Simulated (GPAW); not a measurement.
Band structure of Li3Tl (Fm-3m, 4 atoms in the cell).

```yaml
crystal:
  lattice:
    - [0.00000, 3.30794, 3.30794]
    - [3.30794, 0.00000, 3.30794]
    - [3.30794, 3.30794, 0.00000]
  atoms:
    - { symbol: Li, position: [0.75000, 0.75000, 0.75000] }
    - { symbol: Li, position: [0.25000, 0.25000, 0.25000] }
    - { symbol: Li, position: [0.50000, 0.50000, 0.50000] }
    - { symbol: Tl, position: [0.00000, 0.00000, 0.00000] }
```

Method of the run: PBEsol, GPAW PAW datasets PBEsol (made by gpaw-setup) (plane waves; GPAW).

Settings: mode = pw; ecut = 550 eV; xc = PBEsol; kpts = 6 6 6; mesh shift (steps) = 0 0 0; occupations.name = fermi-dirac; occupations.width = 0.1 eV; nbands = -8; convergence.forces = 0.001 eV/Å; symmetry.symmorphic = false; symmetry.tolerance = 0.0005; maxiter = 120; bandpath_npoints = 40.

The starting cell comes from a database of computed structures (which also holds hypothetical and non-ambient phases and stackings), without a prior relaxation at this level. Spin-orbit coupling is off.

Levels in eV from the Fermi level, bands 5 to 12:
| point | 5 | 6 | 7 | 8 | 9 | 10 | 11 | 12 |
|---|---|---|---|---|---|---|---|---|
| Γ | -11.22 | -7.50 | 2.25 | 2.25 | 2.25 | 3.80 | 3.93 | 3.93 |
| X | -11.19 | -6.08 | -2.21 | -0.84 | -0.84 | 1.64 | 4.00 | 8.62 |
| W | -11.21 | -6.07 | -1.63 | -1.63 | -1.29 | 3.67 | 5.15 | 5.87 |
| K | -11.21 | -6.11 | -1.89 | -1.78 | -0.36 | 2.49 | 5.18 | 6.86 |
| L | -11.21 | -6.49 | -2.80 | 1.31 | 1.31 | 2.99 | 2.99 | 3.58 |
| U | -11.21 | -6.11 | -1.89 | -1.78 | -0.36 | 2.49 | 5.18 | 6.86 |

Bands cross the Fermi level along this path, so the cell is metallic at this level.
